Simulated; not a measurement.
A geometry optimisation was started from the structure below. Ga(Me)3(NH3), reference geometry (rough xTB geometry).

```xyz
17

Ga    -0.2746     0.1410     0.2237
C      0.0028     2.1369    -0.1017
H      1.0127     2.3707    -0.4558
H     -0.1455     2.7095     0.8196
H     -0.7004     2.5358    -0.8391
C      0.4360    -0.6577     1.9599
H      1.4285    -0.2733     2.2148
H      0.5052    -1.7495     1.9203
H     -0.2174    -0.4167     2.8038
C     -1.8215    -0.7879    -0.7288
H     -2.7863    -0.4022    -0.3873
H     -1.8350    -1.8676    -0.5533
H     -1.7908    -0.6305    -1.8116
N      1.3573    -0.6735    -1.1097
H      1.3261    -1.6889    -1.0846
H      2.2772    -0.3741    -0.7997
H      1.2255    -0.3722    -2.0706
```
Charge 0, spin multiplicity 1.

Task: Where does a relaxation with PBE0-D3(BJ)/def2-TZVP, restricted take it?

Result: After 21 energy evaluations the energy has fallen by 0.079 eV and the intended bonds are there, in a shape that is four-coordinate with largest angles of 118° and 118°. The end point (C3v): minimum.

Final geometry:
Bond lengths (Å): Ga1–C2 1.995, Ga1–C6 1.995, Ga1–C10 1.995, Ga1–N14 2.185, C2–H3 1.094, C2–H4 1.094, C2–H5 1.094, C6–H7 1.094, C6–H8 1.094, C6–H9 1.094, C10–H11 1.094, C10–H12 1.094, C10–H13 1.094, N14–H15 1.013, N14–H16 1.013, N14–H17 1.013; angles (°): C2–Ga1–C6 117.9, C2–Ga1–C10 117.9, C2–Ga1–N14 98.4, C6–Ga1–C10 117.9, C6–Ga1–N14 98.4, C10–Ga1–N14 98.4, Ga1–C2–H3 112.2, Ga1–C2–H4 110.3, Ga1–C2–H5 112.2, H3–C2–H4 106.9, H3–C2–H5 108.1, H4–C2–H5 106.9, Ga1–C6–H7 112.2, Ga1–C6–H8 112.2, Ga1–C6–H9 110.3, H7–C6–H8 108.1, H7–C6–H9 106.9, H8–C6–H9 106.9, Ga1–C10–H11 110.3, Ga1–C10–H12 112.2, Ga1–C10–H13 112.2, H11–C10–H12 106.9, H11–C10–H13 106.9, H12–C10–H13 108.1, Ga1–N14–H15 110.7, Ga1–N14–H16 110.7, Ga1–N14–H17 110.7, H15–N14–H16 108.2, H15–N14–H17 108.2, H16–N14–H17 108.2.

Bonds are judged by distance (1.2 times the sum of covalent radii, 1.32 for bridging hydrogen, 1.5 where pieces are held stiffly; atoms across a flat four-ring of two O, N, S or halogen bridges, and doubly bridged s-block atoms, are not joined).
